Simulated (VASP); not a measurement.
# Hf (Hafnium): cell size and functional, part 2 of 2

How much does the relaxed cell of Hf (Hafnium) depend on the functional? The starting structure is a measured crystal structure from the Crystallography Open Database. The first relaxation on each setting starts from this cell expanded by 3 % in volume.

VASP 6.6.1.

Results so far: PBEsol 21.53 Å³ an atom; LDA 20.84 Å³ an atom; PBE 22.44 Å³ an atom; PBEsol + D3(BJ) 20.79 Å³ an atom.

## (6) Relaxation with r2SCAN

Level of this step: r2SCAN; plane waves and PAW (Hf_pv) (VASP).

r2SCAN adds the kinetic-energy density, costs more than a GGA and is run with LASPH. This run starts from the cell of an earlier relaxation, which isn't shown; the restart sets up the plane waves anew.

The input, INCAR:

```
SYSTEM = Hf
PREC = Accurate
ENCUT = 450
EDIFF = 1E-06
NELM = 100
ISMEAR = 1
SIGMA = 0.15
LREAL = .FALSE.
ALGO = Normal
METAGGA = R2SCAN
LASPH = .TRUE.
NBANDS = 16
LORBIT = 11
LWAVE = .FALSE.
LCHARG = .FALSE.
KPAR = 4
IBRION = 2
NSW = 50
ISIF = 3
EDIFFG = -0.006
```

The input, POSCAR:

```
Hf
1.0
    3.1940335611      0.0000000000      0.0000000000
   -1.5970167806      2.7661142045      0.0000000000
    0.0000000000      0.0000000000      5.0312178682
Hf
2
Direct
    0.6666666667      0.3333333333      0.7500000000
    0.3333333333      0.6666666667      0.2500000000
```

The input, KPOINTS:

```
Automatic mesh
0
Gamma
18 18 10
0 0 0
```

Potentials, in the order of the species: Hf_pv (PBE family, release 64).

The run is started by

```console
mpirun -np 4 vasp_std
```

The log of the run:

```text
[banner, memory and clock lines left out]
running    4 mpi-ranks, on    1 nodes
[...]
[... a notice as in an earlier step ...]

 LDA part: xc-table for (None), standard interpolation
 POSCAR, INCAR and KPOINTS ok, starting setup
[...]
entering main loop
       N       E                     dE             d eps       ncg     rms          rms(c)
DAV:   1    -0.283485093887E+02   -0.28349E+02   -0.11109E+04  7160   0.111E+03
DAV:   2    -0.943365466591E+02   -0.65988E+02   -0.64423E+02  9352   0.246E+02
DAV:   3    -0.959707355839E+02   -0.16342E+01   -0.16259E+01  9664   0.271E+01
DAV:   4    -0.959849491398E+02   -0.14214E-01   -0.14204E-01  8744   0.309E+00
[...]
DAV:  11    -0.903045885982E+02    0.10524E-05   -0.18160E-05  9032   0.353E-02    0.112E-02
DAV:  12    -0.903045897230E+02   -0.11248E-05   -0.32976E-07  5888   0.437E-03    0.265E-03
DAV:  13    -0.903045892483E+02    0.47470E-06   -0.91129E-08  5000   0.264E-03
   1 F= -.90304589E+02 E0= -.90304913E+02  d E =-.903046E+02
[...]
reached required accuracy - stopping structural energy minimisation
```

The job ended after 81 s (4 MPI ranks of Intel Xeon Platinum 8375C at 2.90GHz (Ice Lake), shared host; peak memory 0.91 GiB).

From OUTCAR (step 6):

```text
  Total        0.0050417      0.0050417      0.0049047     -0.0000000      0.0000000     -0.0000000
  in kB        0.1817215      0.1817215      0.1767828     -0.0000000      0.0000000     -0.0000000
  external PRESSURE =       0.1800752 kB  Pullay stress =       0.0000000 kB

 POSITION                                       TOTAL-FORCE (eV/Angst)
 -----------------------------------------------------------------------------------
      1.59702      0.92204      3.77341        -0.000000      0.000000      0.000000
     -0.00000      1.84408      1.25780         0.000000     -0.000000      0.000000
 -----------------------------------------------------------------------------------
    total drift:                               -0.000000      0.000000     -0.000000

  FREE ENERGIE OF THE ION-ELECTRON SYSTEM (eV)
  ---------------------------------------------------
  free  energy   TOTEN  =       -90.3045892483 eV

  energy  without entropy=      -90.3055594405  energy(sigma->0) =      -90.30491265

[... 2 parts as in an earlier step ...]

[... 2 further parts left out ...]
[key lines of the parts left out:]
E-fermi :   4.8790
```

With r2SCAN the relaxed cell holds 22.226 Å³ an atom, -0.69 % against the measured cell, with a = 3.194 Å and c = 5.031 Å. That is +3.25 % from PBEsol. Pressures at 0.985 and 1.015 times this volume, from two more relaxations that aren't shown, give a bulk modulus of 113.2 GPa.

## (7) Relaxation with r2SCAN + rVV10

rVV10 adds a nonlocal correlation energy for dispersion. This run starts from the cell of an earlier relaxation, which isn't shown; the restart sets up the plane waves anew.

Changes to INCAR since step 6:

```diff
@@ -10,2 +10,6 @@
 METAGGA = R2SCAN
+LUSE_VDW = .TRUE.
+IVDW_NL = 2
+BPARAM = 11.95
+CPARAM = 0.0093
 LASPH = .TRUE.
```

The input, POSCAR:

```
Hf
1.0
    3.1867564514      0.0000000000      0.0000000000
   -1.5933782257      2.7598120426      0.0000000000
    0.0000000000      0.0000000000      5.0189068971
Hf
2
Direct
    0.6666666667      0.3333333333      0.7500000000
    0.3333333333      0.6666666667      0.2500000000
```

KPOINTS is that of step 6.

The run is started by

```console
mpirun -np 4 vasp_std
```

The log of the run:

```text
[banner, memory and clock lines left out]
running    4 mpi-ranks, on    1 nodes
[...]
|                                                                             |
|               ----> ADVICE to this user running VASP <----                  |
|                                                                             |
|     You have switched on vdW-DFT.                                           |
|     This routine was written and supplied by Jiri Klimes. We recommend      |
|     that you carefully read and cite the following publications:            |
|       J. Klimes, D.R. Bowler, A. Michelides                                 |
|          J. Phys.: Cond Matt. 22 022201 (2010)                              |
|       J. Klimes, D.R. Bowler, A. Michelides                                 |
|          Phys. Rev. B. 83, 195131 (2011)                                    |
|     and references therein.                                                 |
|                                                                             |

[...]
DAV:  10    -0.899532018451E+02    0.29052E-04   -0.22193E-04  9544   0.126E-01    0.179E-01
Total rVV10 correction in eV:      0.3502573    22.5152502
Total rVV10 correction in eV:      0.3502573    22.5152502
Total rVV10 correction in eV:      0.3502573    22.5152502
Total rVV10 correction in eV:      0.3502573    22.5152502
DAV:  11    -0.899531988556E+02    0.29896E-05   -0.16446E-05  8912   0.334E-02    0.102E-02
Total rVV10 correction in eV:      0.3502689    22.5152502
Total rVV10 correction in eV:      0.3502689    22.5152502
Total rVV10 correction in eV:      0.3502689    22.5152502
Total rVV10 correction in eV:      0.3502689    22.5152502
DAV:  12    -0.899531998141E+02   -0.95847E-06   -0.30697E-07  5784   0.415E-03
Total rVV10 correction in eV:      0.3502730    22.5152502
Total rVV10 correction in eV:      0.3502730    22.5152502
Total rVV10 correction in eV:      0.3502730    22.5152502
Total rVV10 correction in eV:      0.3502730    22.5152502
Total rVV10 correction in eV:      0.3502744    22.5152502
Total rVV10 correction in eV:      0.3502744    22.5152502
Total rVV10 correction in eV:      0.3502744    22.5152502
Total rVV10 correction in eV:      0.3502744    22.5152502
   1 F= -.89953200E+02 E0= -.89953509E+02  d E =-.899532E+02
[...]
reached required accuracy - stopping structural energy minimisation
```

The job ended after 74 s (4 MPI ranks; peak memory 1.3 GiB).

OUTCAR, selected parts (step 7):

```text
  Total       -0.0012707     -0.0012707      0.0082948      0.0000000     -0.0000000     -0.0000000
  in kB       -0.0461227     -0.0461227      0.3010774      0.0000000     -0.0000000     -0.0000000
  external PRESSURE =       0.0696107 kB  Pullay stress =       0.0000000 kB

 POSITION                                       TOTAL-FORCE (eV/Angst)
 -----------------------------------------------------------------------------------
      1.59338      0.91994      3.76418         0.000000      0.000000      0.000000
     -0.00000      1.83987      1.25473        -0.000000     -0.000000      0.000000
 -----------------------------------------------------------------------------------
    total drift:                               -0.000000      0.000000     -0.000000

  FREE ENERGIE OF THE ION-ELECTRON SYSTEM (eV)
  ---------------------------------------------------
  free  energy   TOTEN  =       -89.9531998141 eV

  energy  without entropy=      -89.9541272539  energy(sigma->0) =      -89.95350896

[... 2 parts as in an earlier step ...]

[... 2 further parts left out ...]
[key lines of the parts left out:]
E-fermi :   4.9153
```

With r2SCAN + rVV10 the relaxed cell holds 22.070 Å³ an atom, -1.39 % against the measured cell, with a = 3.187 Å and c = 5.019 Å. That is +2.53 % from PBEsol. Pressures at 0.985 and 1.015 times this volume, from two more relaxations that aren't shown, give a bulk modulus of 114.7 GPa.

## (8) Relaxation with vdW-DF-cx

vdW-DF-cx takes its exchange from the same plasmon model as its correlation. This run starts from the cell of an earlier relaxation, which isn't shown; the restart sets up the plane waves anew.

Changes to INCAR since step 7:

```diff
@@ -9,7 +9,5 @@
 ALGO = Normal
-METAGGA = R2SCAN
+GGA = CX
+AGGAC = 0
 LUSE_VDW = .TRUE.
-IVDW_NL = 2
-BPARAM = 11.95
-CPARAM = 0.0093
 LASPH = .TRUE.
```

The input, POSCAR:

```
Hf
1.0
    3.1614749090      0.0000000000      0.0000000000
   -1.5807374545      2.7379175846      0.0000000000
    0.0000000000      0.0000000000      4.9990922990
Hf
2
Direct
    0.6666666667      0.3333333333      0.7500000000
    0.3333333333      0.6666666667      0.2500000000
```

KPOINTS is that of step 7.

The run is started by

```console
mpirun -np 4 vasp_std
```

The log of the run:

```text
[banner, memory and clock lines left out]
running    4 mpi-ranks, on    1 nodes
[...]
[... a notice as in an earlier step ...]

 [... a notice as in an earlier step ...]

 LDA part: xc-table for (Slater+PW92), standard interpolation
 POSCAR, INCAR and KPOINTS ok, starting setup
[...]
entering main loop
       N       E                     dE             d eps       ncg     rms          rms(c)
DAV:   1     0.476034827529E+02    0.47603E+02   -0.10752E+04  7120   0.107E+03
DAV:   2    -0.147994174292E+02   -0.62403E+02   -0.60984E+02  9432   0.236E+02
DAV:   3    -0.162677832102E+02   -0.14684E+01   -0.14607E+01  9416   0.253E+01
DAV:   4    -0.162791150803E+02   -0.11332E-01   -0.11330E-01  8768   0.273E+00
[...]
DAV:  10    -0.155997977464E+02    0.97153E-05   -0.56408E-05  8312   0.538E-02    0.248E-01
DAV:  11    -0.155997987535E+02   -0.10071E-05   -0.60972E-06  9096   0.173E-02    0.124E-02
DAV:  12    -0.155997987576E+02   -0.41077E-08   -0.36001E-07  5160   0.435E-03
   1 F= -.15599799E+02 E0= -.15600411E+02  d E =-.155998E+02
[...]
reached required accuracy - stopping structural energy minimisation
```

Elapsed: 46 s, on 4 MPI ranks; peak memory 1.5 GiB; 3 min of CPU time.

OUTCAR, selected parts (step 8):

```text
  Total        0.0011212      0.0011212      0.0078898      0.0000000      0.0000000      0.0000000
  in kB        0.0415129      0.0415129      0.2921290      0.0000000      0.0000000      0.0000000
  external PRESSURE =       0.1250516 kB  Pullay stress =       0.0000000 kB

 POSITION                                       TOTAL-FORCE (eV/Angst)
 -----------------------------------------------------------------------------------
      1.58074      0.91264      3.74932         0.000000      0.000000      0.000000
     -0.00000      1.82528      1.24977        -0.000000     -0.000000      0.000000
 -----------------------------------------------------------------------------------
    total drift:                                0.000000     -0.000000      0.000000

  FREE ENERGIE OF THE ION-ELECTRON SYSTEM (eV)
  ---------------------------------------------------
  free  energy   TOTEN  =       -15.5997987576 eV

  energy  without entropy=      -15.6016360256  energy(sigma->0) =      -15.60041118

[... 2 parts as in an earlier step ...]

[... 2 further parts left out ...]
[key lines of the parts left out:]
E-fermi :   5.0538
```

With vdW-DF-cx the relaxed cell holds 21.636 Å³ an atom, -3.33 % against the measured cell, with a = 3.161 Å and c = 4.999 Å. That is +0.51 % from PBEsol. Pressures at 0.985 and 1.015 times this volume, from two more relaxations that aren't shown, give a bulk modulus of 115.2 GPa.

## (9) Relaxation with AM05

AM05 is built from the electron gas and the surface model, and does well on lattice constants. This run starts from the cell of an earlier relaxation, which isn't shown; the restart sets up the plane waves anew.

Changes to INCAR since step 8:

```diff
@@ -9,7 +9,5 @@
 ALGO = Normal
-GGA = CX
-AGGAC = 0
-LUSE_VDW = .TRUE.
+GGA = AM
+NBANDS = 16
 LASPH = .TRUE.
-NBANDS = 16
 LORBIT = 11
```

The input, POSCAR:

```
Hf
1.0
    3.1565770633      0.0000000000      0.0000000000
   -1.5782885317      2.7336759258      0.0000000000
    0.0000000000      0.0000000000      4.9914156271
Hf
2
Direct
    0.6666666667      0.3333333333      0.7500000000
    0.3333333333      0.6666666667      0.2500000000
```

KPOINTS is that of step 8.

The run is started by

```console
mpirun -np 4 vasp_std
```

The log of the run:

```text
[... set-up lines as in an earlier step ...]
 entering main loop
       N       E                     dE             d eps       ncg     rms          rms(c)
DAV:   1     0.440845164967E+02    0.44085E+02   -0.10823E+04  7168   0.107E+03
DAV:   2    -0.197557265909E+02   -0.63840E+02   -0.62401E+02  9336   0.238E+02
DAV:   3    -0.212708851066E+02   -0.15152E+01   -0.15063E+01  9448   0.258E+01
DAV:   4    -0.212820227456E+02   -0.11138E-01   -0.11136E-01  8656   0.273E+00
[...]
DAV:   9    -0.205421043068E+02   -0.10316E-03   -0.11115E-03  9856   0.246E-01    0.196E-01
DAV:  10    -0.205420986730E+02    0.56338E-05   -0.51597E-05  8288   0.520E-02    0.226E-01
DAV:  11    -0.205420985017E+02    0.17129E-06   -0.63280E-06  8992   0.198E-02
   1 F= -.20542099E+02 E0= -.20542694E+02  d E =-.205421E+02
[...]
reached required accuracy - stopping structural energy minimisation
```

Elapsed: 22 s, on 4 MPI ranks; peak memory 0.89 GiB; 83 s of CPU time.

OUTCAR, selected parts (step 9):

```text
  Total        0.0061940      0.0061940      0.0108973     -0.0000000     -0.0000000      0.0000000
  in kB        0.2304056      0.2304056      0.4053608     -0.0000000     -0.0000000      0.0000000
  external PRESSURE =       0.2887240 kB  Pullay stress =       0.0000000 kB

 POSITION                                       TOTAL-FORCE (eV/Angst)
 -----------------------------------------------------------------------------------
      1.57829      0.91123      3.74356        -0.000000      0.000000      0.000000
     -0.00000      1.82245      1.24785         0.000000     -0.000000      0.000000
 -----------------------------------------------------------------------------------
    total drift:                                0.000000     -0.000000      0.000000

  FREE ENERGIE OF THE ION-ELECTRON SYSTEM (eV)
  ---------------------------------------------------
  free  energy   TOTEN  =       -20.5420985017 eV

  energy  without entropy=      -20.5438857433  energy(sigma->0) =      -20.54269425

[... 2 parts as in an earlier step ...]

[... 2 further parts left out ...]
[key lines of the parts left out:]
E-fermi :   5.0520
```

With AM05 the relaxed cell holds 21.536 Å³ an atom, -3.77 % against the measured cell, with a = 3.157 Å and c = 4.991 Å. That is +0.04 % from PBEsol. Pressures at 0.985 and 1.015 times this volume, from two more relaxations that aren't shown, give a bulk modulus of 113.3 GPa.

## (10) All runs side by side

```csv
level,volume (Å³/atom),against the measured cell (%),a (Å),c (Å),bulk modulus (GPa),pressure left (GPa),core minutes
PBEsol,21.526,-3.82,3.1562,4.9905,114.6,0.02,6.73
LDA,20.839,-6.89,3.1196,4.9453,121.5,-0.03,8.33
PBE,22.44,0.27,3.2013,5.0568,108.7,-0.02,6.07
PBEsol + D3(BJ),20.788,-7.12,3.1172,4.9406,121.8,0.0,8.53
r2SCAN,22.226,-0.69,3.194,5.0312,113.2,0.02,23.2
r2SCAN + rVV10,22.07,-1.39,3.1868,5.0189,114.7,0.01,30.1
vdW-DF-cx,21.636,-3.33,3.1615,4.9991,115.2,0.01,13.7
AM05,21.536,-3.77,3.1566,4.9914,113.3,0.03,6.27
```

Core minutes are wall time times ranks, summed over the relaxations behind a row (those for a bulk modulus apart), on shared hosts.

## (11) Summary of results

* volume, PBEsol: 21.53 Å³/atom
* volume, LDA: 20.84 Å³/atom
* volume, PBE: 22.44 Å³/atom
* volume, PBEsol + D3(BJ): 20.79 Å³/atom
* volume, r2SCAN: 22.23 Å³/atom
* volume, r2SCAN + rVV10: 22.07 Å³/atom
* volume, vdW-DF-cx: 21.64 Å³/atom
* volume, AM05: 21.54 Å³/atom

What this shows: Across 8 levels the volume of Hf (Hafnium) spans 7.9 %, from 20.79 Å³ an atom (PBEsol + D3(BJ)) to 22.44 Å³ (PBE). Against the measured volume of the starting structure, PBE comes nearest (+0.3 %) and PBEsol + D3(BJ) lies farthest (-7.1 %). The measured cell holds zero-point expansion and, unless it was taken cold, thermal expansion, which the runs lack, so small differences decide nothing. Adding D3(BJ) to PBEsol changes the volume by -3.4 %. Adding rVV10 to r2SCAN changes the volume by -0.7 %. The bulk modulus goes from 108.7 GPa (PBE) to 121.8 GPa (PBEsol + D3(BJ)). Spin-orbit coupling is left out of all runs, which can matter with elements this heavy. All runs keep the symmetry of the start, so they can't find a distortion of lower symmetry. Further runs on this material are not shown.

[Lines on the potential files, build, host, timing and source positions are cut from VASP's logs without a mark.]

[Logs are printed without paths, hosts, clocks, repeated set-up lines and the standing remarks that a program may print on its own settings, such as how far it seeks lower states.]

[Hosts, paths, dates, database ids (printed as entryN), source tags and the programs' standing remarks are cut or masked in the printed files.]
